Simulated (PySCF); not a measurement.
Gas-phase reaction: 4 AlH(CH3)2 + C4H8 (isobutene) = 4 Al(CH3)3

Energies from PySCF, thermal terms from the rigid-rotor harmonic-oscillator model, ideal gas at 1 bar. † marks an energy on the PBE0/def2-TZVP geometry and frequencies; other levels use their own. MP2 freezes the core. 6-31G* has spherical d functions here. All species are closed-shell singlets. B3LYP is the form with VWN-RPA correlation. AlH(CH3)2: computed as isolated molecules; such fragments, hydroxides, amides, oligomers or adducts are transient or little studied in the gas. MP2 isn't extrapolated to the basis-set limit.

| level | ΔH°(298 K), kJ |
|---|---|
| B3LYP/6-31G* | -195 |
| HF/6-31G* | [?] |
| M06-2X/def2-TZVP† | -260 |
| MP2/def2-TZVPP† | [?] |
| PBE/def2-SVP | -217 |

Some entries are withheld; supply them.


- HF/6-31G*, ΔH°(298 K), kJ: -169
- MP2/def2-TZVPP†, ΔH°(298 K), kJ: -245
